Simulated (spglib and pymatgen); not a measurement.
## MnSn2 in I4/mcm

Space group I4/mcm (No. 140); a = b = 6.6224 Å, c = 5.4225 Å, α = β = γ = 90.00°

| atom | site | symmetry | x | y | z |
|---|---|---|---|---|---|
| Mn | 4a | 422 | 0.0000 | 0.0000 | 0.2500 |
| Sn | 8h | m.2m | 0.3363 | 0.1637 | 0.0000 |

Problem. Describe the stacking of atomic layers parallel to (101) and the surface mesh of an ideal cut.

Solution. Surface mesh 5.411 Å × 5.411 Å, angle 104.5°, area 28.34 Å². The stacking repeats (up to a lateral shift) every 4.196 Å. Layers (atoms within 0.1 Å grouped), per mesh:

```json
[
 {"layer": "1", "height (Å)": "0.00", "atoms": "Sn", "gap to next (Å)": "0.36"},
 {"layer": "2", "height (Å)": "0.36", "atoms": "Mn", "gap to next (Å)": "0.36"},
 {"layer": "3", "height (Å)": "0.72", "atoms": "Sn", "gap to next (Å)": "1.37"},
 {"layer": "4", "height (Å)": "2.10", "atoms": "Sn", "gap to next (Å)": "0.36"},
 {"layer": "5", "height (Å)": "2.46", "atoms": "Mn", "gap to next (Å)": "0.36"},
 {"layer": "6", "height (Å)": "2.82", "atoms": "Sn", "gap to next (Å)": "1.37"}
]
```

Structure: Materials Project mp-20086, relaxed with DFT. Analysis: spglib and pymatgen, 0.01 Å.
